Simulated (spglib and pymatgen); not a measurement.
Simulated powder pattern, Co Kα, λ = 1.79026 Å (kinematic, ideal powder, no thermal factors, no anomalous dispersion; the 14 strongest lines at most, above 1 %, up to 2θ = 90°):

```tsv
2θ (°)	I/Imax (%)
14.31	19
27.60	6.6
28.86	35
41.27	20
43.90	100
48.02	19
51.14	20
54.12	4.7
61.82	8.0
67.08	11
75.23	27
77.07	9.2
82.49	15
86.66	3.4
```

**Question.** Pick the candidate that matches the pattern.
A) Zr3AlAu2, Fd-3m, origin choice 1 (No. 227), a = b = c = 12.4439 Å, α = β = γ = 90.00°
B) Zr3Al3C5, P6₃/mmc (No. 194), a = b = 3.3475 Å, c = 27.6224 Å, α = β = 90.00°, γ = 120.00°
C) TbAl7Au3, R-3c, hexagonal axes (No. 167), a = b = 8.1087 Å, c = 21.1563 Å, α = β = 90.00°, γ = 120.00°
D) ZrAlPt, P-62c (No. 190), a = b = 7.0399 Å, c = 7.4346 Å, α = β = 90.00°, γ = 120.00°

**Answer.** A, Zr3AlAu2, Fd-3m, origin choice 1 (No. 227), a = b = c = 12.4439 Å, α = β = γ = 90.00°

Other candidates: TbAl7Au3, DFT-relaxed, Materials Project mp-11033; ZrAlPt, DFT-relaxed, Materials Project mp-567927; Zr3Al3C5, DFT-relaxed, Materials Project mp-570419.

Structure: Materials Project mp-1191176, relaxed with DFT. By spglib and pymatgen, symprec 0.01 Å.
